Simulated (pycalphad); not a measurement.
Source of the numbers: pycalphad with the COST 507 light-alloy database (1999); pressure 1 atm. The database dates from 1999; later assessments differ in places, in temperatures and in the compounds included. Phase fractions are per mole of atoms.

Task: Give the equilibrium state of Sn-29.14Al (wt.%) at 440 K.

Result: 
```
T = 440.00 K, P = 101325 Pa, N = 1 mol of atoms
G = -16805 J/mol, H = 3780 J/mol, S = 46.78 J/(mol K)  (SER reference)
chemical potentials (J/mol): Sn -23350, Al -13186
phase             fraction      x(Sn)      x(Al)
FCC_A1              0.6425   7.04e-06     1.0000
BCT_A5              0.3575     0.9957     0.0043
```

Task: Give the equilibrium state of Sn-29.14Al (wt.%) at 640 K.

Result: FCC_A1, fraction 0.610, with 99.84 Al wt.%; LIQUID, fraction 0.390, with 2.1 Al wt.%.

FCC_A1 is fcc; BCT_A5 is bct (Sn).
